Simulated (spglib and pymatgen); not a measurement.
DyGa$_{2}$ structure problem

This cell was written in a non-standard basis with a shifted origin.

```yaml
crystal:
  lattice:
    - [-2.08287, 3.60765, -4.11565]
    - [-2.08287, 3.60765, 4.11565]
    - [4.16575, 0.00000, 4.11565]
  atoms:
    - { symbol: Dy, position: [0.35136, 0.51675, 0.54508] }
    - { symbol: Dy, position: [0.85136, 0.01675, 0.54508] }
    - { symbol: Ga, position: [0.60136, 0.93341, 0.87842] }
    - { symbol: Ga, position: [0.10136, 0.10008, 0.21175] }
    - { symbol: Ga, position: [0.10136, 0.43341, 0.87842] }
    - { symbol: Ga, position: [0.60136, 0.60008, 0.21175] }
```

Problem. What is the symmetry of this crystal? Give space group, standard cell and sites.

Solution. Hexagonal, point group 6/mmm, Pearson symbol hP3; the primitive cell holds 3 atoms. Sites, in one of the equivalent choices of origin:

Space group P6/mmm (No. 191); a = b = 4.1657 Å, c = 4.1156 Å, α = β = 90.00°, γ = 120.00°

```
atom  site  symmetry       x       y       z
----  ----  --------  ------  ------  ------
Dy      1a     6/mmm  0.0000  0.0000  0.0000
Ga      2d      -6m2  0.3333  0.6667  0.5000
```

Coordinates from mp-20064 of the Materials Project (computed, not measured). (spglib and pymatgen; tolerance 0.01 Å.)
